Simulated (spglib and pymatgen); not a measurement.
Simulated powder pattern, Cu Kα1, λ = 1.54056 Å (kinematic, ideal powder, no thermal factors, no anomalous dispersion; the 14 strongest lines at most, above 1 %, up to 2θ = 90°):

```json
[
 {"2θ (°)": "23.16", "I/Imax (%)": "10"},
 {"2θ (°)": "33.90", "I/Imax (%)": "38"},
 {"2θ (°)": "34.80", "I/Imax (%)": "12"},
 {"2θ (°)": "35.27", "I/Imax (%)": "100"},
 {"2θ (°)": "43.75", "I/Imax (%)": "43"},
 {"2θ (°)": "46.97", "I/Imax (%)": "11"},
 {"2θ (°)": "49.37", "I/Imax (%)": "14"},
 {"2θ (°)": "56.47", "I/Imax (%)": "17"},
 {"2θ (°)": "57.07", "I/Imax (%)": "11"},
 {"2θ (°)": "62.69", "I/Imax (%)": "15"},
 {"2θ (°)": "63.59", "I/Imax (%)": "14"},
 {"2θ (°)": "68.06", "I/Imax (%)": "11"},
 {"2θ (°)": "74.86", "I/Imax (%)": "21"},
 {"2θ (°)": "89.59", "I/Imax (%)": "11"}
]
```

To which candidate does the pattern belong?
A) CeAl4Si2Rh, P4/mmm (No. 123), a = b = 4.2454 Å, c = 7.9068 Å, α = β = γ = 90.00°
B) CeCu2SiGe, I4mm (No. 107), a = b = 4.1284 Å, c = 9.9854 Å, α = β = γ = 90.00°
C) CeSiGeRh2, I4mm (No. 107), a = b = 4.1349 Å, c = 10.3043 Å, α = β = γ = 90.00°
D) CeSiGePd2, I4mm (No. 107), a = b = 4.2538 Å, c = 10.1562 Å, α = β = γ = 90.00°

C, CeSiGeRh2, I4mm (No. 107), a = b = 4.1349 Å, c = 10.3043 Å, α = β = γ = 90.00°

Other candidates: CeSiGePd2, DFT-relaxed, Materials Project mp-1226545; CeCu2SiGe, DFT-relaxed, Materials Project mp-1226656; CeAl4Si2Rh, DFT-relaxed, Materials Project mp-1078224.

Structure: Materials Project mp-1226517, relaxed with DFT. Analysis: spglib and pymatgen, 0.01 Å.
